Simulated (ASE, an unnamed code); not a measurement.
## Localised basis functions on Ge(100) slab, H on both faces (108 atoms)

Wanted: errors and times of a linear-scaling basis for Ge(100) slab, H on both faces (108 atoms). A setting counts as converged where the r.m.s. difference of forces stays under 1 % of the r.m.s. force.

Method: Kohn-Sham DFT, PBE, PAW (set soft_2), plane waves, in the unnamed code.

**1. The starting structure**

The cell holds 108 atoms: 72 Ge and 36 H. Cell: a = 12.002 Å, b = 12.002 Å, c = 23.668 Å, α = 90.0°, β = 90.0°, γ = 90.0°. It derives from Ge (diamond-structure). Diamond-structure Ge (a = 5.658 Å), (100) slab of 8 atomic planes, 3 x 3 surface cells, H on the broken bonds of both faces, 12 Å of vacuum; displaced by a Gaussian of 0.02 Å. Regions: slab, 72 atoms (72 Ge); hydrogen, 36 atoms (36 H). Vacuum lies along c.

What the set-up can't give: Beside vacuum, support functions can miss their usual error bounds without a warning. Only the Γ point is sampled, in a cell whose shortest periodic width is 12 Å.

**2. Plane-wave single point**

The first run fixes the reference, at a cutoff of 420 eV.

The input, input.yaml:

```yaml
crystal:
  lattice:
    - [12.00243, 0.0, 0.0]
    - [0.0, 12.00243, 0.0]
    - [0.0, 0.0, 23.66819]
  atoms:
    - { symbol: Ge, position: [0.16692, 0.16853, 0.28965] }
    - { symbol: Ge, position: [0.0018, 0.16986, 0.35027] }
    - { symbol: Ge, position: [0.00106, 0.33303, 0.40965] }
    - { symbol: Ge, position: [0.17074, 0.0, 0.46998] }
    - { symbol: Ge, position: [0.16501, 0.16653, 0.52975] }
    - { symbol: Ge, position: [0.00286, 0.16898, 0.59067] }
    - { symbol: Ge, position: [0.00474, 0.9996, 0.6498] }
    - { symbol: Ge, position: [0.16586, 0.99816, 0.70917] }
    - { symbol: Ge, position: [0.16799, 0.49802, 0.29041] }
    - { symbol: Ge, position: [0.99997, 0.50141, 0.35133] }
    - { symbol: Ge, position: [0.00092, 0.66747, 0.41023] }
    - { symbol: Ge, position: [0.17053, 0.33528, 0.46966] }
    - { symbol: Ge, position: [0.16852, 0.49931, 0.52917] }
    - { symbol: Ge, position: [0.00479, 0.50118, 0.59071] }
    - { symbol: Ge, position: [0.00215, 0.33325, 0.64916] }
    - { symbol: Ge, position: [0.16708, 0.33445, 0.7079] }
    - { symbol: Ge, position: [0.16954, 0.83328, 0.29023] }
    - { symbol: Ge, position: [0.00158, 0.83577, 0.35235] }
    - { symbol: Ge, position: [0.00154, 0.00182, 0.40914] }
    - { symbol: Ge, position: [0.16606, 0.66608, 0.47065] }
    - { symbol: Ge, position: [0.16751, 0.83399, 0.52984] }
    - { symbol: Ge, position: [0.00042, 0.83551, 0.5899] }
    - { symbol: Ge, position: [0.00066, 0.66642, 0.64884] }
    - { symbol: Ge, position: [0.16953, 0.66472, 0.70938] }
    - { symbol: Ge, position: [0.50133, 0.16928, 0.29167] }
    - { symbol: Ge, position: [0.33643, 0.16611, 0.35069] }
    - { symbol: Ge, position: [0.33681, 0.33562, 0.40951] }
    - { symbol: Ge, position: [0.49835, 0.99971, 0.47051] }
    - { symbol: Ge, position: [0.50392, 0.16466, 0.52911] }
    - { symbol: Ge, position: [0.33417, 0.16373, 0.58981] }
    - { symbol: Ge, position: [0.33448, 0.00035, 0.64904] }
    - { symbol: Ge, position: [0.50209, 0.9994, 0.70887] }
    - { symbol: Ge, position: [0.50118, 0.50015, 0.29168] }
    - { symbol: Ge, position: [0.3362, 0.49954, 0.35031] }
    - { symbol: Ge, position: [0.33607, 0.66516, 0.40994] }
    - { symbol: Ge, position: [0.50172, 0.33592, 0.47041] }
    - { symbol: Ge, position: [0.50003, 0.49833, 0.53054] }
    - { symbol: Ge, position: [0.33647, 0.50042, 0.59031] }
    - { symbol: Ge, position: [0.33338, 0.33311, 0.65082] }
    - { symbol: Ge, position: [0.50131, 0.33236, 0.70925] }
    - { symbol: Ge, position: [0.50523, 0.83454, 0.29004] }
    - { symbol: Ge, position: [0.3338, 0.8326, 0.35031] }
    - { symbol: Ge, position: [0.33601, 0.99941, 0.4092] }
    - { symbol: Ge, position: [0.49916, 0.67033, 0.46996] }
    - { symbol: Ge, position: [0.50203, 0.83304, 0.53044] }
    - { symbol: Ge, position: [0.33643, 0.8327, 0.59045] }
    - { symbol: Ge, position: [0.33481, 0.66452, 0.65165] }
    - { symbol: Ge, position: [0.50318, 0.66403, 0.70847] }
    - { symbol: Ge, position: [0.83799, 0.16447, 0.29071] }
    - { symbol: Ge, position: [0.66962, 0.16462, 0.34956] }
    - { symbol: Ge, position: [0.67036, 0.33391, 0.41083] }
    - { symbol: Ge, position: [0.83486, 0.00304, 0.47055] }
    - { symbol: Ge, position: [0.83414, 0.16699, 0.53052] }
    - { symbol: Ge, position: [0.67105, 0.16429, 0.59026] }
    - { symbol: Ge, position: [0.66582, 0.00117, 0.65087] }
    - { symbol: Ge, position: [0.83439, 0.00031, 0.71068] }
    - { symbol: Ge, position: [0.83369, 0.49807, 0.29153] }
    - { symbol: Ge, position: [0.66639, 0.50271, 0.3503] }
    - { symbol: Ge, position: [0.67066, 0.66694, 0.41226] }
    - { symbol: Ge, position: [0.83548, 0.33283, 0.4725] }
    - { symbol: Ge, position: [0.83686, 0.5015, 0.52898] }
    - { symbol: Ge, position: [0.66716, 0.49789, 0.58995] }
    - { symbol: Ge, position: [0.66711, 0.33224, 0.64925] }
    - { symbol: Ge, position: [0.83495, 0.33079, 0.70889] }
    - { symbol: Ge, position: [0.83835, 0.83343, 0.29037] }
    - { symbol: Ge, position: [0.66705, 0.83105, 0.34986] }
    - { symbol: Ge, position: [0.66874, 0.00239, 0.41144] }
    - { symbol: Ge, position: [0.83729, 0.66379, 0.47189] }
    - { symbol: Ge, position: [0.83645, 0.83232, 0.53293] }
    - { symbol: Ge, position: [0.66735, 0.83136, 0.58866] }
    - { symbol: Ge, position: [0.66702, 0.66696, 0.65137] }
    - { symbol: Ge, position: [0.83465, 0.66644, 0.70917] }
    - { symbol: H, position: [0.16912, 0.06303, 0.25397] }
    - { symbol: H, position: [0.17271, 0.26974, 0.2531] }
    - { symbol: H, position: [0.16982, 0.89527, 0.74761] }
    - { symbol: H, position: [0.16918, 0.10288, 0.74739] }
    - { symbol: H, position: [0.17033, 0.60765, 0.25296] }
    - { symbol: H, position: [0.16849, 0.39641, 0.25486] }
    [... 24 atom lines left out ...]
    - { symbol: H, position: [0.83454, 0.23233, 0.74686] }
    - { symbol: H, position: [0.83509, 0.43701, 0.7454] }
    - { symbol: H, position: [0.83569, 0.72889, 0.2541] }
    - { symbol: H, position: [0.8373, 0.93581, 0.25312] }
    - { symbol: H, position: [0.83681, 0.77185, 0.74649] }
    - { symbol: H, position: [0.83737, 0.56157, 0.74551] }
kpoints:
  mp_grid: { grid: [1, 1, 1] }
hamiltonian:
  xc: pbe
scf:
  occupations: { method: gaussian, width: 0.05 }
output:
  forces: true
  populations: intrinsic
  dos:
    method: { smearing: { sigma: 0.1 } }
    de: 0.1
    projected:
      site_lists:
        Ge: [Ge]
        H: [H]
        slab: [0, 1, 2, 3, 4, 5, 6, 7, 8, 9, 10, 11, 12, 13, 14, 15, 16, 17, 18, 19, 20, 21, 22, 23, 24, 25, 26, 27, 28, 29, 30, 31, 32, 33, 34, 35, 36, 37, 38, 39, 40, 41, 42, 43, 44, 45, 46, 47, 48, 49, 50, 51, 52, 53, 54, 55, 56, 57, 58, 59, 60, 61, 62, 63, 64, 65, 66, 67, 68, 69, 70, 71]
        hydrogen: [72, 73, 74, 75, 76, 77, 78, 79, 80, 81, 82, 83, 84, 85, 86, 87, 88, 89, 90, 91, 92, 93, 94, 95, 96, 97, 98, 99, 100, 101, 102, 103, 104, 105, 106, 107]
  eigenvalues: true
  write_density: true
  write_potential: true
  volumetric_format: npy
```

Run with:

```
dft run input.yaml --threads 8 --pin off --max-ram 15872MiB --backend cpu --events-out ev --progress --plain --runs-dir out
```

Numbers of over 12 decimals in the logs are rounded to 6 here.

The program printed:

```text
Engine: dft, aarch64-unknown-linux-gnu
Pseudopotentials: kind: paw
Pseudopotential: Ge, paw, valence charge 14, recommended cutoff 420 eV (normal), Ge.paw
Pseudopotential: H, paw, valence charge 1, recommended cutoff 420 eV (normal), H.paw
Functional definition: PBE
  parameter kappa = 0.804
  parameter beta = 0.066725
  exchange = pbe_x(kappa = kappa, mu = beta*pi^2/3)
  correlation = pbe_c(beta = beta)
Crystal: 108 atoms, lattice volume = 3409.600 Å³
Basis set: ecut = 420 eV, 66647 PW (Γ), exchange–correlation on 162×162×320 points (8 copies of the dense FFT grid, shifted against one another)
Bands: 630, of which v1, the nominal top of the filled ones, is band 522 counted from 1 (521 counted from 0)
Symmetry: 1 space group operations
Space group: P1 (ITA 1), of the structure as read, at distance tolerance 1.5e-4 Å
k-points: 1
Non-local potential: Ge, projectors of the file, l = 0: 2, l = 1: 2, l = 2: 3, l = 3: 1
Non-local potential: H, projectors of the file, l = 0: 2, l = 1: 1
PAW form: soft (Blöchl's): semilocal exchange-correlation on the pseudo side does not see the compensation charge
PAW one-centre angular grid: Ge, 590 points (default); XC on 64 Gauss nodes
PAW one-centre angular grid: H, 110 points (default); XC on 64 Gauss nodes
Initial density: superposition of atomic densities (neutral atoms: chi_scale 0, normalization atom), corrected by the library's trained network
Initial wavefunctions: pseudopotential atomic-orbital guess
Functional: x = pbe(κ = 0.804, μ = 0.219515), c = pbe(β = 0.066725)
SCF iter   1: F=—  HF=-309788.490686 eV  |F-HF|=—  |Δ(HF+E_count)|=         —  Δρ=2.51e-3  dr2=3.60e-1  ethr=1.77e-3  ⟨swp⟩=6.0  Hψ=2328  notcnv=0  defer=14
preconditioner: auto → Resta (q_TF=auto, 2.240 Å⁻¹)  ε∞=1.9  [insulator: Δε(μ)=0.976 eV  Ē_g=21.851 eV  σ=0.050 eV  W_gap=1.00  n_scr=660 (ndim 8)  ℏωp=20.5 eV  f_vac=0.455  D(μ)=0.00/eV (n_scr^D=0)  ε∞_Penn≈1.9  vacuum switching on, ρ_ref=3.5e-2 e/Å³]
SCF iter   2: F=—  HF=-309788.459497 eV  |F-HF|=—  |Δ(HF+E_count)|=   3.12e-2  Δρ=1.34e-3  dr2=2.42e-1  ethr=3.45e-5  ⟨swp⟩=2.0  Hψ=801  notcnv=0  defer=97
SCF iter   3: F=—  HF=-309788.447824 eV  |F-HF|=—  |Δ(HF+E_count)|=   1.17e-2  Δρ=9.95e-4  dr2=1.13e-1  ethr=2.32e-5  ⟨swp⟩=2.0  Hψ=640  notcnv=0  defer=97
SCF iter   4: F=—  HF=-309788.439501 eV  |F-HF|=—  |Δ(HF+E_count)|=   8.32e-3  Δρ=4.10e-4  dr2=9.98e-3  ethr=1.08e-5  ⟨swp⟩=2.0  Hψ=623  notcnv=0  defer=97
SCF iter   5: F=—  HF=-309788.439161 eV  |F-HF|=—  |Δ(HF+E_count)|=   3.41e-4  Δρ=1.26e-4  dr2=2.22e-3  ethr=9.56e-7  ⟨swp⟩=2.0  Hψ=646  notcnv=0  defer=97
SCF iter   6: F=—  HF=-309788.438997 eV  |F-HF|=—  |Δ(HF+E_count)|=   1.64e-4  Δρ=6.52e-5  dr2=2.60e-4  ethr=2.13e-7  ⟨swp⟩=2.0  Hψ=617  notcnv=0  defer=97
SCF iter   7: F=—  HF=-309788.439049 eV  |F-HF|=—  |Δ(HF+E_count)|=   5.22e-5  Δρ=2.90e-5  dr2=7.25e-5  ethr=2.49e-8  ⟨swp⟩=3.0  Hψ=1243  notcnv=0  defer=99
SCF iter   8: F=—  HF=-309788.440299 eV  |F-HF|=—  |Δ(HF+E_count)|=   1.25e-3  Δρ=1.60e-5  dr2=5.16e-6  ethr=6.95e-9  ⟨swp⟩=2.0  Hψ=650  notcnv=0  defer=99
SCF iter   9: F=—  HF=-309788.440303 eV  |F-HF|=—  |Δ(HF+E_count)|=   4.12e-6  Δρ=6.97e-6  dr2=2.69e-6  ethr=4.95e-10  ⟨swp⟩=2.0  Hψ=1053  notcnv=0  defer=99
SCF iter  10: F=—  HF=-309788.440304 eV  |F-HF|=—  |Δ(HF+E_count)|=   5.75e-7  Δρ=2.05e-6  dr2=1.35e-7  ethr=2.58e-10  ⟨swp⟩=2.0  Hψ=1053  notcnv=0  defer=99
SCF iter  11: F=-309788.440304 eV  HF=-309788.440304 eV  |F-HF|=6.40e-10  |Δ(HF+E_count)|=   1.49e-7  Δρ=8.39e-7  dr2=4.34e-8  ethr=9.58e-12  ⟨swp⟩=17.0  Hψ=4207  notcnv=0
SCF 1 converged in 11 iterations: F = -309788.440304 eV  dr2 = 4.34e-8
  greatest PAW one-centre occupation: 0.998 electrons in one spin orbital (limit 2), on the Ge atom at site 40 (counted from 0), in its partial waves of l = 2
WARN: The output density's exchange-correlation potential varies sharply where the density is thin. Do not read a vacuum level from v_tot or v_xc, or from such a field of the output density. On a cell that repeats whose density bears no net charge and no dipole along the vacuum's axis use v_es (v_loc + v_h of the components); [...]
SCF converged after 11 iterations
Free energy (F): -309788.440304 eV
Harris-Foulkes:  -309788.440304 eV  (|F-HF|=6.40e-10)
Internal energy: -309788.440304 eV  (E = F + TS)
E sigma→0 (E₀):  -309788.440304 eV
Fermi energy:    2.348538 eV
--- Per-component energies (eV) ---
  E_band       = -17183.368687
  E_kinetic    = 8542.583786
  E_local      = -869491.801018  (includes V_loc(G=0)·N_el)
  E_nonlocal   = 30245.819754
  E_hartree    = 420621.544974
  E_xc         = -5762.127354
  E_vxc        = -5067.241813  (∫ρ·V_xc dr)
  E_paw        = -145504.607859  (= ΣΔE_a)
  E_vpaw       = -22655.726281  (= ΣTr[D̂ρ^β])
  E_aug_tail   = -0.021635  (compensation charges beyond the density's cutoff)
  E_ewald      = 251560.169048
  E_smearing   = -0.000000  (= −TS)
  E_closure    = 0.000000  (closes the sum)
  Σ components = -309788.440304   (vs F -309788.440304, Δ=0.00e0)
--- Forces (eV/Å), atoms counted from 1 ---
  atom   1  Ge     0.34473854    -0.47118282     0.96557015
  atom   2  Ge     0.16081279    -0.30447245    -0.21640034
  atom   3  Ge     0.07047493     0.30810086     0.51129966
  atom   4  Ge    -0.33657616     0.07699033    -0.19065547
  atom   5  Ge     0.51385445     0.14248297    -0.07527099
  atom   6  Ge    -0.30086076    -0.40878816    -0.18429114
  atom   7  Ge    -0.79756927     0.26980986     0.11040178
  atom   8  Ge     0.66289269     0.23098216     0.07143259
  atom   9  Ge    -0.03506967     1.38520569     0.63382383
  atom  10  Ge     0.14322505    -0.19883033    -0.33948160
  atom  11  Ge     0.02699513     0.05148501     0.15967646
  atom  12  Ge    -0.22426446    -0.38333875    -0.16793418
  atom  13  Ge     0.20690953     0.13903883     0.35377174
  atom  14  Ge    -0.35339090    -0.20476429    -0.40193299
[...]
atom 107  H      0.00678741    -0.35878889     0.05473287
  atom 108  H     -0.01680497     0.11726949     0.22126210
  max |Σ_I F_I| component: 8.34e-6 eV/Å
--- Band table (eV) ---
  k-point 0: bands = ["-22.6292", "-22.6071", "-22.6023", "-22.5937", [... 614 levels ...], "7.1411", "7.1454", "7.1609", "7.1801", "7.1937", "7.2273", "7.2329", "7.2488", "7.2530", "7.2548", "7.3567", "7.3641"]
--- intrinsic populations: 108 sites ---
  site symbol       q [e]
     0     Ge     13.8640
     1     Ge     14.0236
     2     Ge     13.9951
[...]
107      H      1.0515
  spilling = 0.000000 (of n_electrons = 1044.000000)
```

It took 54 s on 8 threads of Arm Neoverse V2, shared host; peak memory 4.9 GiB; 7 min of CPU time.

The program notes that the exchange-correlation potential is rough where the density is thin.

Numbers from this run:

```
free energy                                      : -309788.4403 eV
free energy per atom                             : -2868.4115 eV/atom
SCF cycles                                       : 11
r.m.s. force component                           : 0.3637 eV/Å
longest force                                    : 1.703 eV/Å
Fermi energy                                     : 2.349 eV
gap (highest filled to lowest empty level) : 0.9768 eV
potential in mid-vacuum, over the Fermi level    : 3.826 eV
potential 4.5 Å over the upper face              : 3.825 eV
potential 4.5 Å under the lower face             : 3.826 eV
```

Length of the force by element:

| element | coordination | atoms | mean length of the force (eV/Å) | spread | least | most |
| --- | --- | --- | --- | --- | --- | --- |
| Ge | all | 72 | 0.613 | 0.295 | 0.170 | 1.70 |
| H | all | 36 | 0.451 | 0.249 | 0.164 | 1.22 |

Intrinsic-atomic-orbital charges by element:

| element | coordination | atoms | mean charge (e) | spread | least | most |
| --- | --- | --- | --- | --- | --- | --- |
| Ge | all | 72 | 0.0269 | 0.0615 | -0.0322 | 0.139 |
| H | all | 36 | -0.0538 | 0.0016 | -0.0586 | -0.0515 |

By region:

| region | atoms | mean length of the force (eV/Å) | net charge (e) |
| --- | --- | --- | --- |
| slab | 72 | 0.613 | 1.94 |
| hydrogen | 36 | 0.451 | -1.94 |

States in the cell by windows of 1 eV, zero at the Fermi level; the larger projections on atomic orbitals stand beside the total:

| from (eV) | to (eV) | total | slab | Ge p | Ge s | H s | hydrogen |
| --- | --- | --- | --- | --- | --- | --- | --- |
| -14 | -13 | 0.0 | 0.0 | 0.0 | 0.0 | 0.0 | 0.0 |
| -13 | -12 | 4.0 | 3.7 | 0.3 | 3.4 | 0.3 | 0.3 |
| -12 | -11 | 19.4 | 18.1 | 3.8 | 14.2 | 1.2 | 1.2 |
| -11 | -10 | 38.1 | 34.1 | 8.4 | 25.6 | 3.8 | 3.8 |
| -10 | -9 | 15.4 | 13.0 | 3.4 | 9.5 | 2.3 | 2.3 |
| -9 | -8 | 18.1 | 16.1 | 5.7 | 10.4 | 1.8 | 1.8 |
| -8 | -7 | 24.2 | 21.4 | 9.9 | 11.5 | 2.6 | 2.6 |
| -7 | -6 | 16.9 | 14.9 | 7.8 | 7.1 | 1.8 | 1.8 |
| -6 | -5 | 26.4 | 16.2 | 11.2 | 4.9 | 9.9 | 9.9 |
| -5 | -4 | 28.5 | 26.0 | 23.7 | 2.2 | 2.3 | 2.3 |
| -4 | -3 | 29.7 | 26.5 | 24.9 | 1.5 | 3.0 | 3.0 |
| -3 | -2 | 59.9 | 53.5 | 52.7 | 0.7 | 6.2 | 6.2 |
| -2 | -1 | 32.3 | 30.4 | 29.4 | 0.9 | 1.7 | 1.7 |
| -1 | 0 | 11.1 | 10.8 | 10.7 | 0.0 | 0.3 | 0.3 |
| 0 | 1 | 18.1 | 16.7 | 8.2 | 8.5 | 0.7 | 0.7 |
| 1 | 2 | 42.7 | 38.1 | 26.6 | 11.5 | 1.2 | 1.2 |
| 2 | 3 | 30.6 | 23.6 | 17.3 | 6.3 | 2.9 | 2.9 |
| 3 | 4 | 62.7 | 44.2 | 38.3 | 5.9 | 4.6 | 4.6 |

Between -25 and -14 eV lie 720 more states.

The levels nearest the highest filled one (over half full), pooled over k-points and spins:

| level less the highest filled one (eV) | occupation |
| --- | --- |
| -0.510 | 2 |
| -0.439 | 2 |
| -0.388 | 2 |
| -0.350 | 2 |
| -0.0493 | 2 |
| 0 | 2 |
| 0.977 | 0 |
| 1.19 | 0 |
| 1.22 | 0 |
| 1.24 | 0 |
| 1.26 | 0 |
| 1.27 | 0 |

Planar average of the electrostatic potential energy along the normal, with the Fermi level as zero, after a running mean with a triangular window 4 Å wide at its base:

| height (Å) | potential energy (eV) |
| --- | --- |
| 0.0 | 3.83 |
| 0.7 | 3.83 |
| 1.3 | 3.82 |
| 2.1 | 3.82 |
| 2.7 | 3.82 |
| 3.4 | 3.79 |
| 4.0 | 3.64 |
| 4.7 | 2.80 |
| 5.3 | 1.44 |
| 6.1 | -0.83 |
| 6.7 | -2.47 |
| 7.4 | -3.69 |
| 8.1 | -4.12 |
| 8.7 | -4.14 |
| 9.5 | -4.15 |
| 10.1 | -4.13 |
| 10.8 | -4.14 |
| 11.4 | -4.17 |
| 12.1 | -4.16 |
| 12.7 | -4.19 |
| 13.5 | -4.14 |
| 14.1 | -4.18 |
| 14.8 | -4.15 |
| 15.4 | -4.19 |
| 16.1 | -3.88 |
| 16.9 | -2.84 |
| 17.5 | -1.29 |
| 18.2 | 1.03 |
| 18.8 | 2.52 |
| 19.5 | 3.54 |
| 20.1 | 3.78 |
| 20.9 | 3.82 |
| 21.4 | 3.83 |
| 22.2 | 3.83 |
| 22.8 | 3.83 |
| 23.5 | 3.83 |

Valence density in the cb plane at fractional x = 0.165, with atoms of Ge and H within 0.2 Å of it. It is the smooth field of the valence electrons, not physical close to the nuclei.

Ten steps, logarithmic in the rise over the least value, from '0' (0 e/Å³) to '9' (30 e/Å³), each cell a mean:
```
00000000000000012210000000001478421000000001
00000000000000013321100000001122221100000000
00000000000000012344310000000011234421000000
00000000000000001489621000000001259952100000
00000000000000001378521000000001248741000000
00000000000000012332210000000011222210000000
00000000000000013321000000001244221100000000
00000000000000001110000000011599521000000001
00000000000000012210000000001488421000000001
00000000000000013321100000000122221100000000
00000000000000012234210000000011224421000000
00000000000000001489621000000001259951100000
00000000000000001378621000000001258841000000
00000000000000012332210000000111222210000000
00000000000000013321000000001244321100000000
00000000000000001100000000012599521000000001
00000000000000012210000000001477411000000001
00000000000000013321100000000122221100000000
00000000000000012345310000000011134421000000
00000000000000001499621000000001259952100000
00000000000000001378521000000001248841000000
00000000000000012322110000000011222211000000
00000000000000013311000000001244211100000000
00000000000000001100000000012599521000000001
```
Columns run along c (16.0 Å, from fractional 0.00 to 0.68 of the cell), rows up along b (12.0 Å). Atoms in or near the plane, at fractional coordinates: Ge at (0.29, 0.17), Ge at (0.47, 0.00), Ge at (0.53, 0.17), Ge at (0.29, 0.50), Ge at (0.47, 0.34), Ge at (0.53, 0.50), Ge at (0.29, 0.83), Ge at (0.47, 0.67), Ge at (0.53, 0.83), H at (0.25, 0.06), H at (0.25, 0.27), H at (0.25, 0.61), H at (0.25, 0.40), H at (0.26, 0.73) and more.

Electrostatic potential energy in the cb plane at fractional x = 0.165, with atoms of Ge and H within 0.2 Å of it. With pseudopotentials it is smooth inside the atoms' cores, unlike the true potential.

Values in eV, 13 rows by 16 columns, each cell a mean:
```
  4   5  -1 -24  -9   3   5   4 -11 -24  -2   6   6   6   6   6
 -3   5   5   2 -18 -20   3   5   4  -2  -9   6   6   6   6   6
 -4   5   5   2 -20 -23   3   5   4  -2  -6   6   6   6   6   6
  4   5   0 -20  -8   2   5   5  -7 -20  -2   6   6   6   6   6
  5   5  -3 -32 -13   4   5   4 -16 -31  -1   6   6   6   6   6
  1   5   4  -4 -11 -10   4   5   1  -9 -10   6   6   6   6   6
 -6   5   5   3 -25 -27   2   5   5   2  -1   6   6   6   6   6
  2   5   2 -10  -8  -5   4   5  -2 -13  -8   6   6   6   6   6
  5   5  -5 -34 -14   4   5   4 -19 -32  -1   6   6   6   6   6
  3   5   2 -12  -7  -2   5   5  -4 -15  -6   6   6   6   6   6
 -5   5   5   3 -24 -27   2   5   5   1  -2   6   6   6   6   6
  0   5   4  -1 -13 -14   4   5   3  -5 -11   6   6   6   6   6
  5   5  -3 -30 -11   4   5   4 -14 -28  -1   6   6   6   6   6
```
Columns run along c (16.0 Å, from fractional 0.32 to 1.00 of the cell; values clipped at the 3rd and 97th percentile), rows up along b (12.0 Å). Atoms in or near the plane, at fractional coordinates: Ge at (0.47, 0.00), Ge at (0.53, 0.17), Ge at (0.71, 0.00), Ge at (0.47, 0.34), Ge at (0.53, 0.50), Ge at (0.71, 0.33), Ge at (0.47, 0.67), Ge at (0.53, 0.83), Ge at (0.71, 0.66), H at (0.75, 0.90), H at (0.75, 0.10), H at (0.75, 0.23), H at (0.75, 0.44), H at (0.75, 0.56) and more.

Mean intrinsic-atomic-orbital charges: Ge +0.03, H -0.05 e. Charges this small depend on the projection, at times even in sign. By these charges the region 'slab' has given 1.9 e to 'hydrogen'; where the regions aren't neutral units, this includes their ionic charge. The largest share in the top eV of filled states is Ge p (95 % of the projected weight), and in the lowest eV of empty states Ge p (57 % of the projected weight). The potential stands 4.31 eV above the highest filled level over the upper face and 4.31 eV under the lower one, a reading of the ionisation potential at this level on the run's k-points.

[end of part 1 of 2]

[Logs are printed without paths, hosts, clocks, repeated set-up lines and the standing remarks that a program may print on its own settings, such as how far it seeks lower states.]

[Hosts, paths, dates, database ids (printed as entryN), source tags and the programs' standing remarks are cut or masked in the printed files.]
